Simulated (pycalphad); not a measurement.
## Effect of W content in Al-W

All values are pycalphad results on the COST 507 light-alloy database (1999) (1 atm), not direct measurements. No gas phase is included, though pure Al would boil below 2543 °C. The data set is of 1999 and partly superseded. Phase fractions are per mole of atoms.

| alloy | liquidus (°C) | first solid | solidus (°C) | phases at 602 °C |
|---|---|---|---|---|
| Al-12.65W (at.%) | 1331 | AL4W | 696 | AL5W 0.55, AL12W 0.45 |
| Al-25.3W (at.%) | 1745 | BCC_A2 | 1375 | AL4W 0.93, BCC_A2 0.07 |
| Al-37.95W (at.%) | ? | BCC_A2 | ? | ? |

**Question.** Some entries are withheld; supply them.

**Answer.** 
- Al-37.95W (at.%), liquidus (°C): 2543
- Al-37.95W (at.%), solidus (°C): 1653
- Al-37.95W (at.%), phases at 602 °C: AL4W 0.76, BCC_A2 0.24

Database names, with the compositions (at.%) that they take in these runs: AL4W: Al 80 W 20; AL5W: Al 83 W 17; AL12W: Al 92 W 8. BCC_A2 is bcc.
